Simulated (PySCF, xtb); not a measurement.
CH3BrCl2Si, SMILES C[Si](Cl)(Cl)Br.

GFN2-xTB in xtb 6.7.1 at its own geometry gives an orbital gap of 6.52 eV and a dipole moment of 5.21 D.

Coordinates come from a TPSSh-D3(BJ)/def2-SVP optimisation.

Question: What does ωB97X/def2-TZVP (PySCF) give? (Estimate from the structure and the level; the computed values follow.)

Answer: gap 12.88 eV (levels -11.10 and 1.78 eV), dipole 2.00 D.
